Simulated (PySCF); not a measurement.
Gas-phase reaction: 2 GeH2Cl2 + C4H10 (isobutane) = 2 GeH3 + 4 CCl + 4 H2

Computed with PySCF (xtb for GFN2) and rigid-rotor harmonic-oscillator thermochemistry at 1 bar. † marks an energy on the PBE0/def2-TZVP geometry and frequencies; other levels use their own. MP2 freezes the core. Open shells (unrestricted): GeH3 (multiplicity 2), CCl (multiplicity 2); the rest are closed-shell singlets. GFN2 has no spin-polarisation term. Spin-orbit splitting is ignored; it lowers the true energy and changes the entropy of CCl. Ge: all electrons, no relativistic terms. GeH3: computed as isolated molecules; such fragments, hydroxides, amides, oligomers or adducts are transient or little studied in the gas. MP2 isn't extrapolated to the basis-set limit.

GFN2-xTB gives ΔH°(298 K) = 3112 kJ.

Task: What do PBE0/def2-SVP†, LDA/def2-TZVP†, MP2/def2-TZVPP† give?

Result: PBE0/def2-SVP†: 2870 kJ; LDA/def2-TZVP†: 3051 kJ; MP2/def2-TZVPP†: 2867 kJ. For scale, ΔH°(298 K) is 3112 kJ at this level, 2746 kJ at ωB97M-V/def2-TZVP†, and runs from 2379 to 3112 kJ over the 18 levels computed († marks an energy on the PBE0/def2-TZVP geometry).
